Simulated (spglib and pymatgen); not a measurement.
A powder of Zr$_{4}$CoP is tetragonal.

Simulated powder pattern, Cu Kα, λ = 1.54184 Å (kinematic, ideal powder, no thermal factors, no anomalous dispersion; the 18 strongest lines at most, above 1 %, up to 2θ = 90°):

```
2θ (°)  I/Imax (%)
------  ----------
13.80          4.0
27.80          3.8
32.79           15
35.32          100
38.47           18
39.72          6.9
43.51           25
44.65           26
60.18           21
61.28          4.9
61.99           17
64.98          3.6
67.73          8.0
68.73          4.7
71.26           17
81.32          7.8
82.91          9.3
85.75          7.7
```

Problem. What lattice and cell parameters give these lines?

Solution. Centring P, a = b = 6.4181 Å, c = 5.4629 Å, α = β = γ = 90.00°. Lines: 13.80° (100), 27.80° (200), 32.79° (002), 35.32° (211), 38.47° (112), 39.72° (220), 43.51° (202), 44.65° (310), 60.18° (213), 61.28° (330), 61.99° (411), 64.98° (420), 67.73° (402), 68.73° (004), 71.26° (332), 81.32° (413), 82.91° (521), 85.75° (314). The structure behind the pattern has space group P4/mcc (No. 124); the lines alone need not fix it.

The structure is the DFT-relaxed one (GGA, GGA+U or r2SCAN) of Materials Project entry mp-1102006. Worked out with spglib and pymatgen to 0.01 Å.
